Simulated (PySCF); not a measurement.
Job for PySCF: R-HF/3-21G on H2I2Si (SMILES I[SiH2]I), a point of a bond scan (R = 1.620 Å).

```python
from pyscf import gto, scf, dft, mp
from pyscf.data.elements import chemcore

mol = gto.M(
    atom='''
    Si   -0.01220099   -1.17808406    0.03943979
    I     2.02978943    0.17319391    0.01774177
    I    -2.02578381    0.21357461   -0.03068998
    H    -0.03716086   -2.04019417    1.41073048
    H    -0.00659228   -2.04373402   -1.15197011
    ''',
    basis='3-21g',
    charge=0, spin=0, verbose=3, max_memory=1800)
mf = scf.RHF(mol)
mf.conv_tol = 1e-8
mf.max_cycle = 100
mf.kernel()
if not mf.converged:
    mf = mf.newton().run(mf.mo_coeff, mf.mo_occ)
```

Output:

```
converged SCF energy = -14063.2002831904
```

The run converged.

Cost: roughly 0.6 core-seconds.
